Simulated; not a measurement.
# Moving the knobs of a GW run on ZnIF (1T monolayer (Janus))

A base run on ZnIF (1T monolayer (Janus)), then changed inputs.

Method: G0W0 on PBE, plane waves, PAW.

### Step 1. The starting structure

The cell holds 3 atoms: 1 Zn, 1 F and 1 I. Its edges and angles: a = 3.754 Å, b = 3.754 Å, c = 28.200 Å, α = 90.0°, β = 90.0°, γ = 120.0°. Vacuum lies along c.

The structure was relaxed with PBE. The runs that relaxed it are not among those shown. Spin-orbit coupling is left out unless a step names it. The default PAW set here is soft_2. Its files were made with PBE. The Coulomb interaction is cut off across the vacuum.

### Step 2. The base run: 6×6×1 mesh, 212 empty bands, screening to 42 eV

G0W0 replaces the xc potential by the self-energy, built once from these orbitals. Only a window of levels is corrected, while the sums run over the empty bands that the input names.

The input, input.yaml:

```yaml
crystal:
  lattice:
    - [3.7535973276, 0.0, 0.0]
    - [-1.8767986638, 3.2507106413, 0.0]
    - [0.0, 0.0, 28.2]
  atoms:
    - { symbol: Zn, position: [0.0, 0.0, 0.5154609544] }
    - { symbol: F, position: [0.3333333333, 0.6666666667, 0.5444144043] }
    - { symbol: I, position: [0.6666666667, 0.3333333333, 0.4555855957] }
  periodic: [true, true, false]
kpoints:
  mp_grid: { grid: [6, 6, 1] }
hamiltonian:
  xc: pbe
scf:
  occupations: { method: fixed }
gw:
  n_empty_bands: 212
  ecut_chi: 42.0
  qp_bands: [v2, c2]
  qp_kpoints: band_edges
  screening: { model: contour_deformation }
```

Run with:

```
> dft run input.yaml --threads 4 --pin off --max-ram 13824MiB --backend cpu --events-out ev --progress --plain --runs-dir out
```

Numbers of over 12 decimals in the logs are rounded to 6 here.

The program printed:

```text
Engine: dft, aarch64-unknown-linux-gnu
Pseudopotentials: kind: paw
Pseudopotential: Zn, paw, valence charge 12, recommended cutoff 420 eV (normal), Zn.paw
Pseudopotential: F, paw, valence charge 7, recommended cutoff 420 eV (normal), F.paw
Pseudopotential: I, paw, valence charge 17, recommended cutoff 420 eV (normal), I.paw
Functional definition: PBE
  parameter kappa = 0.804
  parameter beta = 0.066725
  exchange = pbe_x(kappa = kappa, mu = beta*pi^2/3)
  correlation = pbe_c(beta = beta)
Crystal: 3 atoms, lattice volume = 344.092 Å³
Basis set: ecut = 420 eV, 6779 PW (Γ)
Bands: 22, of which v1, the nominal top of the filled ones, is band 18 counted from 1 (17 counted from 0)
Symmetry: 6 space group operations
Space group: P3m1 (ITA 156), of the structure as read, at distance tolerance 7.0e-5 Å
k-points: 7 of 36 (time reversal used)
Non-local potential: Zn, projectors of the file, l = 0: 2, l = 1: 2, l = 2: 3, l = 3: 1
Non-local potential: F, projectors of the file, l = 0: 2, l = 1: 2, l = 2: 1
Non-local potential: I, projectors of the file, l = 0: 2, l = 1: 2, l = 2: 2, l = 3: 2
PAW form: soft (Blöchl's): semilocal exchange-correlation on the pseudo side does not see the compensation charge
PAW one-centre angular grid: Zn, 590 points (default); XC on 64 Gauss nodes
PAW one-centre angular grid: F, 110 points (default); XC on 64 Gauss nodes
PAW one-centre angular grid: I, 590 points (default); XC on 64 Gauss nodes
Initial density: superposition of atomic densities (neutral atoms: chi_scale 0, normalization atom), corrected by the library's trained network
Initial wavefunctions: pseudopotential atomic-orbital guess
Functional: x = pbe(κ = 0.804, μ = 0.219515), c = pbe(β = 0.066725)
SCF iter   1: F=—  HF=-11640.793864 eV  |F-HF|=—  |Δ(HF+E_count)|=         —  Δρ=1.40e-3  dr2=1.75e-2  ethr=1.77e-3  ⟨swp⟩=8.7  Hψ=859  notcnv=0  defer=13
preconditioner: auto → none  [insulator: Δε(μ)=1.389 eV  Ē_g=10.428 eV  n_scr=16 (ndim 8)  ℏωp=9.8 eV  f_vac=0.791  ε∞_Penn≈1.9]
SCF iter   2: F=—  HF=-11640.795034 eV  |F-HF|=—  |Δ(HF+E_count)|=   1.17e-3  Δρ=1.20e-3  dr2=2.60e-2  ethr=4.86e-5  ⟨swp⟩=5.3  Hψ=480  notcnv=0  defer=14
SCF iter   3: F=—  HF=-11640.791932 eV  |F-HF|=—  |Δ(HF+E_count)|=   3.10e-3  Δρ=7.28e-4  dr2=6.17e-3  ethr=4.86e-5  ⟨swp⟩=6.0  Hψ=365  notcnv=0  defer=14
SCF iter   4: F=—  HF=-11640.791318 eV  |F-HF|=—  |Δ(HF+E_count)|=   6.13e-4  Δρ=2.12e-4  dr2=4.73e-4  ethr=1.71e-5  ⟨swp⟩=4.0  Hψ=288  notcnv=0  defer=14
SCF iter   5: F=—  HF=-11640.791509 eV  |F-HF|=—  |Δ(HF+E_count)|=   1.90e-4  Δρ=9.56e-5  dr2=2.46e-5  ethr=1.31e-6  ⟨swp⟩=3.7  Hψ=347  notcnv=0  defer=14
SCF iter   6: F=—  HF=-11640.791553 eV  |F-HF|=—  |Δ(HF+E_count)|=   4.46e-5  Δρ=2.99e-5  dr2=2.06e-6  ethr=6.83e-8  ⟨swp⟩=2.9  Hψ=280  notcnv=0  defer=14
[...]
eigenvalues of the whole cell's RPA ε∞ on this k-mesh (on a slab, of 1 + 4πα/V) = 1.1303, 1.9014, 1.9014; static W/v taken at q = 0 is 0.683955
  gw.qp_kpoints: band_edges: 6 of 7 stored k-points solved, in 1 pass; an edge of the gap read off the rows below is read off those points alone
    valence top: of the k-points left out ik 4 came nearest to being solved in a further pass, in band 18 (counted from 1, as in the quasiparticle table): it holds the edge there only if its correction is more favourable than any solved in that band by at least 1.089 eV; those differ by 0.316 eV
    conduction bottom: of the k-points left out ik 4 came nearest to being solved in a further pass, in band 19 (counted from 1, as in the quasiparticle table): it holds the edge there only if its correction is more favourable than any solved in that band by at least 1.024 eV; those differ by 0.503 eV
  `?` marks the rows in doubt; gw_qp.tsv's column doubts and the gw_qp event give each row's grounds
    ik  band        ε_KS         Σx   Σc(E_QP)       V_xc       Z   E_QP_lin       E_QP  E_QP is
     0    17     -5.4642   -19.2140     1.8376   -16.6549  0.7744    -6.2064    -6.1856  root
     0    18     -5.4642   -19.2140     1.8376   -16.6549  0.7744    -6.2064    -6.1856  root
     0    19     -4.0506    -7.3420    -2.9442   -11.3789  0.8029    -2.8928    -2.9580  root
     0    20     -0.8301    -2.9265    -1.8743    -5.3442  0.8563    -0.2776    -0.2867  root
     1    17     -6.8888   -19.3964     2.2934   -16.2073  0.7466    -7.8268    -7.7844  root
     1    18     -5.7593   -19.3105     1.9496   -16.5911  0.7700    -6.5554    -6.5291  root
     1    19     -3.5326    -8.3416    -2.9774   -12.4621  0.7934    -2.3012    -2.3895  root ?
     1    20     -0.4587    -2.7802    -1.9031    -5.2228  0.8524     0.0906     0.0807  root
     2    17     -7.5609   -21.3687     3.0782   -17.2182  0.7391    -8.7148    -8.6332  root ?
     2    18     -6.2288   -19.8035     2.1956   -16.7557  0.7621    -7.1187    -7.0810  root
     2    19     -3.1608   -10.2638    -3.1391   -14.6563  0.7791    -1.7561    -1.9075  root ?
     2    20     -0.8731    -5.5156    -3.0571    -9.4697  0.8001     0.0622     0.0240  root
     3    17     -7.2257   -20.8443     2.7086   -17.1034  0.7496    -8.3251    -8.2579  root ?
     3    18     -6.4210   -20.1412     2.3187   -16.9329  0.7585    -7.3532    -7.3105  root
     3    19     -3.5350   -10.0669    -2.9802   -14.2695  0.7833    -2.1877    -2.3126  root ?
     3    20     -0.3697    -6.4931    -3.3281   -10.7733  0.7914     0.6275     0.5825  root
     5    17     -7.3131   -20.5790     2.7869   -16.8075  0.7368    -8.3660    -8.2976  root ?
     5    18     -7.1265   -21.1468     2.7416   -17.3735  0.7473    -8.2301    -8.1582  root ?
     5    19     -3.0461   -10.5015    -2.8622   -14.9307  0.7758    -1.6100    -1.4790  root ?
     5    20      0.1230    -5.7355    -3.1930    -9.8689  0.7837     1.1024     1.0634  root
     6    17     -7.9891   -23.4065     4.0077   -18.2350  0.6992    -9.2477    -9.1528  root ?
     6    18     -6.9617   -21.6652     2.6731   -17.9542  0.7552    -8.0666    -7.9995  root ?
     6    19     -2.8352   -10.8703    -2.9677   -15.4337  0.7703    -1.3405    -1.2395  root ?
     6    20      0.0995    -6.4102    -3.3357   -10.7370  0.7768     1.1184     1.0906  root
[key lines of the parts left out:]
SCF converged after 8 iterations
Free energy (F): -11640.791563 eV
Fermi energy:    -5.464160 eV
```

Wall time 63 s (4 threads of Arm Neoverse V1, shared host); peak memory 2 GiB; 4 min of CPU time.

Numbers from this step:

```yaml
bands_summed: 230
plane_waves_in_the_screening_matrix: 179
q_points_in_the_mesh: 36
g0w0_gap_on_the_mesh: 3.228 eV
k_of_the_valence_top: 0, 0, 0
k_of_the_conduction_bottom: 0, 0, 0
starting_gap_on_the_mesh: 1.414 eV
z_at_the_valence_top: 0.7744
z_at_the_conduction_bottom: 0.8029
least_direct_g0w0_gap_on_the_computed_points: 3.228 eV
```

The gap on the mesh goes from 1.41 eV to 3.23 eV, a correction of +1.81 eV. Between the two edge states, bare exchange in place of the xc potential would open the gap by 6.60 eV, and correlation takes back 4.78 eV.

### Step 3. Variant: frequency model

Changes to input.yaml since step 2:

```diff
@@ -21,2 +21,2 @@
   qp_kpoints: band_edges
-  screening: { model: contour_deformation }
+  screening: { model: godby_needs }
```

The program printed:

```text
[...]
Crystal: 3 atoms, lattice volume = 344.092 Å³
Basis set: ecut = 420 eV, 6779 PW (Γ)
Bands: 22, of which v1, the nominal top of the filled ones, is band 18 counted from 1 (17 counted from 0)
[... 1 set-up line left out ...]
[...]
k-points: 7 of 36 (time reversal used)
[...]
SCF iter   1: F=—  HF=-11640.793864 eV  |F-HF|=—  |Δ(HF+E_count)|=         —  Δρ=1.40e-3  dr2=1.75e-2  ethr=1.77e-3  ⟨swp⟩=8.7  Hψ=859  notcnv=0  defer=13
[...]
SCF iter   8: F=-11640.791563 eV  HF=-11640.791563 eV  |F-HF|=2.26e-8  |Δ(HF+E_count)|=   8.80e-7  Δρ=4.42e-6  dr2=5.41e-8  ethr=2.78e-10  ⟨swp⟩=16.7  Hψ=1143  notcnv=0
SCF 1 converged in 8 iterations: F = -11640.791563 eV  dr2 = 5.41e-8
[...]
NSCF: frozen V_eff on 7 k-points
G₀W₀ screening: q 1/7
[... further progress lines ...]
SCF converged after 8 iterations
Free energy (F): -11640.791563 eV
[...]
Internal energy: -11640.791563 eV  (E = F + TS)
E sigma→0 (E₀):  -11640.791563 eV
Fermi energy:    -5.464160 eV
[...]
--- Band table (eV; the first three rows and the last of 7) ---
  k-point 0: bands = [... 14 lower, -9.0310, -8.2418, -5.4642, -5.4642, -4.0506, -0.8301 (-0.8313°), -0.3092, 0.2504]
  k-point 1: bands = [... 14 lower, -9.1423, -8.0589, -6.8888, -5.7593, -3.5326, -0.4587 (-0.4599°), -0.2009, 0.5753]
  k-point 2: bands = [... 14 lower, -9.3866, -8.4666, -7.5609, -6.2288, -3.1608, -0.8731, 0.3631, 1.2455]
  k-point 6: bands = [... 14 lower, -9.4690, -8.9773, -7.9891, -6.9617, -2.8352, 0.0995, 1.1785, 1.5636]
  ° read free of the cell's end (the report's vacuum.weakly_bound_levels)
--- G₀W₀: ω_p = 32.1946 eV, 36 q-points, 212 empty bands' worth ---
[...]
GN-PPA: 410394/1623499 pairs with Re ω̃² < 0 across q-mesh
[...]
0    17     -5.4642   -19.2140     1.7888   -16.6549  0.8206    -6.2384    -6.2345  root
     0    18     -5.4642   -19.2140     1.7888   -16.6549  0.8206    -6.2384    -6.2345  root
     0    19     -4.0506    -7.3420    -2.8618   -11.3789  0.8436    -2.8661    -2.8755  root
     0    20     -0.8301    -2.9265    -1.8602    -5.3442  0.8950    -0.2708    -0.2726  root
     1    17     -6.8888   -19.3964     2.1453   -16.2073  0.8128    -7.9409    -7.9325  root
     1    18     -5.7593   -19.3105     1.8837   -16.5911  0.8188    -6.5998    -6.5950  root
     1    19     -3.5326    -8.3416    -2.8509   -12.4621  0.8376    -2.2516    -2.2630  root
     1    20     -0.4587    -2.7802    -1.8856    -5.2228  0.8931     0.1001     0.0983  root
[...]
6    17     -7.9891   -23.4065     3.7068   -18.2350  0.7940    -9.4743    -9.4537  root
     6    18     -6.9617   -21.6652     2.5371   -17.9542  0.8106    -8.1463    -8.1355  root
     6    19     -2.8352   -10.8703    -2.9858   -15.4337  0.8203    -1.2390    -1.2577  root
     6    20      0.0995    -6.4102    -3.2649   -10.7370  0.8350     1.1706     1.1615  root
```

The job ended after 62 s (4 threads; peak memory 2 GiB).

The G0W0 gap on the mesh is 3.359 eV.

Against the base:

| setting | base | variant |
| --- | --- | --- |
| frequency model | contour deformation | plasmon pole |

| quantity | variant | base |
| --- | --- | --- |
| starting gap on the mesh | 1.414 | 1.414 |
| G0W0 gap on the mesh | 3.359 | 3.228 |
| least direct G0W0 gap on the computed points | 3.359 | 3.228 |
| Z at the valence top | 0.821 | 0.774 |
| Z at the conduction bottom | 0.844 | 0.803 |

### Step 4. Outcome

```
base            : 3.23 eV, 63 s
frequency model : 3.36 eV, 62 s
```

In words: Frequency model: the gap moves by +0.13 eV. All runs here use a coarse mesh and modest cutoffs; they test settings and are not final values. The mesh in the plane is coarse for a sheet; gap and any exciton binding can still move on denser ones. A d shell, filled or nearly so, lies near the gap. One-shot GW converges very slowly in bands there, not always from below, and on a semilocal start the gap tends to come out low; starts rich in exact exchange can overshoot instead. The many-body steps are scalar-relativistic: spin-orbit coupling is not in them.

[Paths, hosts, dates, memory and timing lines, banners, echoed tables and standing remarks are left out of the program output.]

[Logs are printed without paths, hosts, clocks, repeated set-up lines and the standing remarks that a program may print on its own settings, such as how far it seeks lower states.]

[Runs of the session that timed out or met a known fault of the program may be left out.]

[Cells called generated may have been cut or substituted from an entry of the Crystallography Open Database or the Materials Project.]

[Hosts, paths, dates, database ids (printed as entryN), source tags and the programs' standing remarks are cut or masked in the printed files.]
